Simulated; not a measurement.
H₄O₄Zr (SMILES [OH][Zr]([OH])([OH])[OH]), singlet, at a GFN2-xTB geometry (such geometries of metal compounds can be far from the true shape) (core potentials on Zr); B3LYP/def2-SVP.

Input for the program:
Input for the program:
```yaml
crystal:
  periodic: [false, false, false]
  atoms:
    - {symbol: Zr, position_ang: [-0.00000000, -0.00000000, 0.00000000]}
    - {symbol: O, position_ang: [1.49781484, -0.63284109, -0.96548541]}
    - {symbol: H, position_ang: [2.39183933, -0.49139862, -0.62499153]}
    - {symbol: O, position_ang: [0.63401573, 0.49374622, 1.71182298]}
    - {symbol: H, position_ang: [0.34326128, 1.32148020, 2.11868926]}
    - {symbol: O, position_ang: [-0.84944259, 1.52865003, -0.71956625]}
    - {symbol: H, position_ang: [-1.70113362, 1.44569663, -1.17008037]}
    - {symbol: O, position_ang: [-1.28238799, -1.38955517, -0.02677132]}
    - {symbol: H, position_ang: [-1.03396699, -2.27577821, -0.32361737]}
basis:
  gaussian:
    orbitals: def2-SVP
    point_charges:
      - {charge: 0.5, position_ang: [-4.3874, -2.5276, -2.1995]}
hamiltonian:
  xc: b3lyp
```

Q: Write the output that the program gives for this input, abridged.

A: 
```
Functional definition: B3LYP
1126 factors; their error is unknown
mean field evaluation 1: about -9514.4280 eV, gradient 1.1e2 eV
mean field evaluation 2: about -9451.3323 eV, gradient 2.1e2 eV
mean field evaluation 4: about -9533.9824 eV, gradient 5.6e0 eV
mean field evaluation 8: about -9534.0562 eV, gradient 2.7e-1 eV
mean field evaluation 16: about -9534.0911 eV, gradient 1.8e-4 eV
mean field -9534.09105898 eV, -350.3713839785 hartree, gradient 4.1e-5 eV, S^2 0.000000; 0 other end points of the search recorded, 0 dependent functions left out
reference -9534.09139503 eV, -350.3713963282 hartree; 24, 24 occupied and 83, 83 virtual orbitals, 1126 factors
Total energy: -9534.09139503 eV, -350.3713963282 hartree
```
